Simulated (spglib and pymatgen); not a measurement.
```cif
data_C8Sr4
_chemical_formula_sum 'Sr4 C8'
_space_group_name_H-M_alt 'C2/c'
_space_group_IT_number 15
_space_group_name_Hall '-C 2yc'
_cell_length_a 7.05826
_cell_length_b 4.43167
_cell_length_c 7.78869
_cell_angle_alpha 90.000
_cell_angle_beta 107.835
_cell_angle_gamma 90.000
loop_
_atom_site_label
_atom_site_type_symbol
_atom_site_symmetry_multiplicity
_atom_site_Wyckoff_symbol
_atom_site_fract_x
_atom_site_fract_y
_atom_site_fract_z
_atom_site_occupancy
Sr1 Sr 4 e 0.00000 0.17883 0.25000 1
C1 C 8 f 0.27533 0.14694 0.05761 1
```

Question: Which lines does a powder of this crystal give with Cu Kα radiation (λ = 1.54184 Å)?

Answer: Simulated powder pattern, Cu Kα, λ = 1.54184 Å (kinematic, ideal powder, no thermal factors, no anomalous dispersion; the 30 strongest lines at most, above 1 %, up to 2θ = 90°):

```
2θ (°)  d (Å)  I/Imax (%)       hkl
------  -----  ----------  --------
24.00   3.707          42     (002)
24.06   3.699          22     (110)
25.02   3.559          57  (-1 1 1)
26.53   3.360          29     (200)
28.73   3.108         100     (111)
29.93   2.986          59  (-2 0 2)
31.14   2.872         8.5  (-1 1 2)
37.11   2.422          13     (112)
40.32   2.237          35  (-1 1 3)
40.72   2.216         7.8     (020)
41.43   2.179          20     (202)
42.58   2.123          21     (021)
43.55   2.078          31  (-3 1 1)
47.57   1.912          15     (113)
47.82   1.902         7.1     (022)
48.27   1.885         8.4  (-2 0 4)
48.68   1.870          12  (-2 2 1)
49.15   1.854          10     (004)
50.25   1.816          11  (-3 1 3)
50.43   1.810          11     (311)
51.35   1.779         7.6  (-2 2 2)
53.01   1.728         6.6     (221)
54.64   1.680         9.2     (400)
56.93   1.618        10.0  (-2 2 3)
63.53   1.464         7.2  (-1 1 5)
64.60   1.443         7.4     (130)
67.59   1.386         6.3  (-3 1 5)
68.27   1.374         6.3     (223)
71.74   1.316         7.3     (132)
72.19   1.309         6.4  (-5 1 3)
```

The structure is the DFT-relaxed one (GGA, GGA+U or r2SCAN) of Materials Project entry mp-10497. By spglib and pymatgen, symprec 0.01 Å.
